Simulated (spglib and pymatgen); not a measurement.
Space group P4/mbm (No. 127); a = 8.234 Å, b = 8.234 Å, c = 4.813 Å, α = 90.00°, β = 90.00°, γ = 90.00°

```csv
atom,site,symmetry,x,y,z
Dy,2a,4/m..,0.0000,0.0000,0.0000
In,4g,m.2m,0.1259,0.3741,0.0000
Ni,8k,..m,0.3234,0.1766,0.2479
Ni,8j,m..,0.0644,0.2054,0.5000
Ni,2c,m.mm,0.0000,0.5000,0.5000
```

Q: Describe the stacking of atomic layers parallel to (001) and the surface mesh of an ideal cut.

A: Surface mesh 8.234 Å × 8.234 Å, angle 90.0°, area 67.80 Å². The stacking repeats (up to a lateral shift) every 4.813 Å. Layers (atoms within 0.1 Å grouped), per mesh:

```csv
layer,height (Å),atoms,gap to next (Å)
1,0.00,Ni10,1.21
2,1.21,Ni4,1.19
3,2.41,Dy2 In4,1.19
4,3.60,Ni4,1.21
```

Structure: Materials Project mp-1191362, relaxed with DFT. (spglib and pymatgen; tolerance 0.01 Å.)
